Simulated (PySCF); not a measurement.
Gas-phase reaction: SnH₂ + 2 Cl + SnCl₄ ⇌ 2 SnHCl₃

Computed with PySCF (xtb for GFN2) and rigid-rotor harmonic-oscillator thermochemistry at 1 bar. † marks an energy on the PBE0/def2-TZVP geometry and frequencies; other levels use their own. MP2 freezes the core. Open shells (unrestricted): Cl (multiplicity 2, electronic degeneracy 6); the rest are closed-shell singlets. GFN2 has no spin-polarisation term. Spin-orbit splitting is ignored; it lowers the true energy and changes the entropy of Cl. B3LYP is the form with VWN-RPA correlation. Sn: scalar-relativistic def2 core potential, no spin-orbit coupling. SnH₂, SnHCl₃: computed as isolated molecules; such fragments, hydroxides, amides, oligomers or adducts are transient or little studied in the gas. MP2 isn't extrapolated to the basis-set limit; its ΔH°(298 K) is -642.3 kJ in def2-SVP and -687.4 kJ in def2-TZVPP. The harmonic model lacks anharmonicity and excited electronic states, which grow with temperature; levels with a mode under 35 cm⁻¹ are left out. Soft modes under 120 cm⁻¹ make the harmonic entropy rough for SnCl₄, SnHCl₃.

| level | ΔE electronic, kJ | ΔH°(298 K), kJ | ΔS°(298 K), J/K | ΔG°(1600 K), kJ |
|---|---|---|---|---|
| B3LYP/def2-TZVP† | -636 | -627 | -243 | -241 |
| GFN2-xTB | -519 | -516 | -236 | -147 |
| MP2/def2-SVP† | -652 | -642 | -243 | -257 |
| MP2/def2-TZVPP† | -697 | -687 | -243 | -302 |
| PBE0/def2-QZVP† | -684 | -674 | -243 | -289 |
| r2SCAN/def2-TZVP† | -697 | -687 | -243 | -301 |
| ωB97M-V/def2-TZVP† | -688 | -678 | -243 | -293 |
ΔH° is lowest at MP2/def2-TZVPP† and highest at GFN2-xTB. No reference value is set beside these.
